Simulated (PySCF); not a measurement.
ZrOBr, SMILES [O]=[Zr][Br] (connectivity only; charge and spin as stated), neutral, multiplicity 2.

Geometry: PBE0-D3(BJ)/def2-TZVP. The spin state was assumed, not searched. The def2 effective core potentials stand for the cores of Zr; spin–orbit coupling is left out.

These are r2SCAN/def2-TZVPD run with PySCF values and carry that method's errors.

Isolated molecule, no solvent.

Task: Estimate the frontier levels, dipole moment and polarisability. (An estimate is asked for; the answer gives what the named calculation found.)

Result: 
α spin, highest occupied and lowest empty level: -4.81 and -3.40 eV
β spin, highest occupied and lowest empty level: -7.22 and -2.90 eV
dipole moment: 5.08 D
quadrupole, principal values (traceless, Buckingham form, about the centre of nuclear charge): -13.40, 0.59, 12.82 D·Å
mean static polarisability: 104.9 bohr³ (15.55 Å³)
polarisability, principal values: 83.1, 111.6, 120.1 bohr³
⟨S²⟩: 0.755 (pure state 0.75)
